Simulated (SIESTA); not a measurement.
SIESTA 5.4.2, DFT, PBE, numerical atomic orbitals DZP, PseudoDojo PBE standard norm-conserving (rewritten from UPF to PSML): Ge, long cell, atoms displaced (from the phase in space group 227, mp-32) (Ge16), 16 atoms. Basis and mesh were picked for this test and aren't claimed converged.

```yaml
cell: 4.01, 4.01, 32.10 Å; 60, 60, 60°
distance_to_the_nearest_atom: 2.38 to 2.45 Å
task: scf
k mesh: 6×6×1
PAO.BasisSize: DZP
PAO.EnergyShift: 0.01 Ry
MeshCutoff: 300 Ry
ElectronicTemperature: 300 K
MaxSCFIterations: 200
SCF.DM.Tolerance: 0.0001
Diag.ParallelOverK: true
SolutionMethod: diagon (default)
Diag.Algorithm: Divide-and-Conquer (default)
SCF.H.Tolerance: 0.001 eV (default)
SCF.Mixer.Variant: stable (default)
k-points: 22
basis_orbitals: 288
electrons: 224
real_space_mesh: 36×36×288
```

Settings of this run: SCF.Mixer.Method = Pulay, SCF.Mixer.Weight = 0.25, SCF.Mixer.History = 3, SCF.Mix = Hamiltonian, SCF.Mixer.Restart = 0, SCF.Mix.First = true; 2 ranks.

```tsv
iteration	FreeEng (eV)	dDmax	dHmax (eV)
1	-38869.279242	0.693016	2.229649
2	-38869.419364	0.046830	2.420534
3	-38869.473730	0.017016	1.809844
4	-38869.544051	0.030226	0.910923
5	-38869.564610	0.012528	0.671477
6	-38869.578318	0.013875	0.525695
7	-38869.579654	0.002394	0.582454
8	-38869.586965	0.008519	0.294154
9	-38869.589272	0.005153	0.204109
10	-38869.590361	0.003019	0.192955
11	-38869.590460	0.001272	0.204968
12	-38869.591101	0.001495	0.090427
13	-38869.591344	0.001426	0.066785
14	-38869.591407	0.000752	0.077851
15	-38869.591506	0.000859	0.049782
16	-38869.591531	0.000254	0.046600
17	-38869.591568	0.000353	0.029946
18	-38869.591586	0.000324	0.024973
19	-38869.591597	0.000238	0.022180
20	-38869.591603	0.000117	0.018860
21	-38869.591608	0.000115	0.013728
22	-38869.591611	0.000097	0.010069
23	-38869.591614	0.000080	0.008682
24	-38869.591615	0.000057	0.008100
25	-38869.591616	0.000036	0.006411
26	-38869.591616	0.000039	0.004581
27	-38869.591617	0.000031	0.003608
28	-38869.591617	0.000025	0.003394
29	-38869.591617	0.000017	0.002937
30	-38869.591617	0.000013	0.002186
31	-38869.591618	0.000015	0.001529
32	-38869.591618	0.000012	0.001422
33	-38869.591618	0.000010	0.001303
34	-38869.591618	0.000006	0.001112
35	-38869.591618	0.000006	0.000725
```

It converged after 35 SCF iterations.

### Question
The cycle is slow. Which setting should be changed?

### Answer
Several could match; the one computed here: SCF.Mixer.History = 10 (12 SCF iterations), all else kept. The other changes of this size gave: SCF.Mixer.History = 6 (18); SCF.Mixer.History = 2 (not converged). The first change moves the result by: energy equal as printed, forces (largest component) 0.060 meV/Å, pressure under 0.001 GPa. Counts are of single runs.
